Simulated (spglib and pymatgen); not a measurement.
# HoRh in Pm-3m

Space group Pm-3m (No. 221); a = b = c = 3.3865 Å, α = β = γ = 90.00°

| atom | site | symmetry | x | y | z |
|---|---|---|---|---|---|
| Ho | 1a | m-3m | 0.0000 | 0.0000 | 0.0000 |
| Rh | 1b | m-3m | 0.5000 | 0.5000 | 0.5000 |

Do the factor-group analysis of the Γ-point phonons.

Point group m-3m, 2 atoms in the primitive cell, 6 modes. Γ = 2T1u. Acoustic: T1u. IR active: T1u. Raman active: none. Silent: none. (Labels as in phonopy's character tables, standard setting.)

The structure is the DFT-relaxed one (GGA, GGA+U or r2SCAN) of Materials Project entry mp-2163. (spglib and pymatgen; tolerance 0.01 Å.)
